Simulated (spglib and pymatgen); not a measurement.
```
TbTaO4
1.0
    5.13315     0.00000     0.00000
    0.00000     5.46310     0.00000
   -0.60460     0.00000     5.28893
Tb Ta O
2 2 8
Direct
  0.00000   0.23472   0.75000
  0.00000   0.76528   0.25000
  0.50000   0.30522   0.25000
  0.50000   0.69478   0.75000
  0.73181   0.43785   0.00917
  0.26819   0.56215   0.99083
  0.26819   0.43785   0.49083
  0.73181   0.56215   0.50917
  0.25177   0.91702   0.59973
  0.74823   0.08298   0.40027
  0.74823   0.91702   0.90027
  0.25177   0.08298   0.09973
```

Question: Compute the reciprocal basis b1, b2, b3 (a_i·b_j = 2π δ_ij).

Answer: rows in 1/Å:
```
1.2240  0.0000  0.1399
0.0000  1.1501  0.0000
0.0000  0.0000  1.1880
```

Zone volume 1.672 Å⁻³.

Question: How many irreducible k-points remain of a Γ-centred 8×6×6 mesh, with time reversal?

Answer: 104 of 288.

Coordinates from mp-12932 of the Materials Project (computed, not measured). By spglib and pymatgen, symprec 0.01 Å.
